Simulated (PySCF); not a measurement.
Gas-phase reaction: 3 Ga(CH3)3 + CH4 ⇌ 3 GaH(CH3)2 + C4H10 (n-butane)

Energies from PySCF, thermal terms from the rigid-rotor harmonic-oscillator model, ideal gas at 1 bar. † marks an energy on the PBE0/def2-TZVP geometry and frequencies; other levels use their own. CCSD(T) freezes the core. All species are closed-shell singlets. B3LYP is the form with VWN-RPA correlation. Ga: all electrons, no relativistic terms. GaH(CH3)2: computed as isolated molecules; such fragments, hydroxides, amides, oligomers or adducts are transient or little studied in the gas. CCSD(T) isn't extrapolated to the basis-set limit.

```
level               ΔH°(298 K), kJ
------------------  --------------
B3LYP/def2-TZVP†               [?]
BLYP/def2-TZVP†                [?]
CCSD(T)/def2-SVP†               69
PBE/def2-SVP                    77
PBE0/def2-TZVP                  96
r2SCAN/def2-TZVP†              105
LDA/def2-TZVP†                 [?]
ωB97M-V/def2-TZVP†             [?]
```

Some entries are withheld; supply them.


- B3LYP/def2-TZVP†, ΔH°(298 K), kJ: 99
- BLYP/def2-TZVP†, ΔH°(298 K), kJ: 105
- LDA/def2-TZVP†, ΔH°(298 K), kJ: 87
- ωB97M-V/def2-TZVP†, ΔH°(298 K), kJ: 99
